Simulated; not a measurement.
Rows from a G0W0 calculation on SiGeH2 (chair-type functionalised monolayer) (G0W0 on PBE, plane waves, PAW; PAW set soft_1; 6×6×1 mesh, 813 empty bands, screening to 90 eV, PAW set soft_1 files), in eV. Spin-orbit coupling is left out.

```
row  k  band   start       Σx  Σc at the solution      Vxc
  A  Γ    c2  -1.096   -2.775              -2.399   -5.690
  B  Γ    c1  -3.258   -9.106              -3.257  -12.951
  C  Γ    v1  -5.053  -15.044               0.790  -13.489
```

Give the quasiparticle energies and the shift of each level.

The quasiparticle equation reads E = start + Σx + Σc(E) − Vxc.

```csv
row,E (eV),shift (eV)
A,-0.580,+0.515
B,-2.670,+0.587
C,-5.817,−0.764
```

Limits: not at the basis limit; coarse mesh for a sheet; no spin-orbit coupling.

Measured cost: 3.6 min on 4 threads of AMD EPYC 9R45 (Zen 5), shared host (G0W0, PBE, SiGeH2, 4 atoms, k-mesh 6×6×1, cutoff 420 eV, 813 empty bands, screening cutoff 90 eV, contour deformation).

[Paths, hosts, dates, memory and timing lines, banners, echoed tables and standing remarks are left out of the program output.]

[Logs are printed without paths, hosts, clocks, repeated set-up lines and the standing remarks that a program may print on its own settings, such as how far it seeks lower states.]

[Runs of the session that timed out or met a known fault of the program may be left out.]

[Cells called generated may have been cut or substituted from an entry of the Crystallography Open Database or the Materials Project.]

[Hosts, paths, dates, database ids (printed as entryN), source tags and the programs' standing remarks are cut or masked in the printed files.]
